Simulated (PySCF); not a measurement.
Gas-phase reaction: 2 AlCl2OH ⇌ AlCl3.H2O + O + Al + Cl

Energies from PySCF, thermal terms from the rigid-rotor harmonic-oscillator model, ideal gas at 1 bar. † marks an energy on the PBE0/def2-TZVP geometry and frequencies; other levels use their own. MP2 and CCSD(T) freeze the core. 6-31G* has spherical d functions here. Open shells (unrestricted): O (multiplicity 3), Al (multiplicity 2), Cl (multiplicity 2); the rest are closed-shell singlets. Spin-orbit splitting is ignored; it lowers the true energy and changes the entropy of O, Al, Cl. Adducts (AlCl3.H2O) have no counterpoise correction, and HF, PBE, BLYP, B3LYP and PBE0 lack dispersion. AlCl2OH, AlCl3.H2O: computed as isolated molecules; such fragments, hydroxides, amides, oligomers or adducts are transient or little studied in the gas. MP2 isn't extrapolated to the basis-set limit. CCSD(T) isn't extrapolated to the basis-set limit.

ωB97X-V/def2-TZVP† gives ΔH°(298 K) = 1207 kJ.

Question: What do HF/6-31G*, CCSD(T)/def2-TZVPP†, MP2/def2-SVP† give?

Answer: HF/6-31G*: 811 kJ; CCSD(T)/def2-TZVPP†: 1171 kJ; MP2/def2-SVP†: 1154 kJ. For scale, ΔH°(298 K) is 1207 kJ at this level, 1207 kJ at ωB97M-V/def2-TZVP†, and runs from 811 to 1853 kJ over the 20 levels computed.
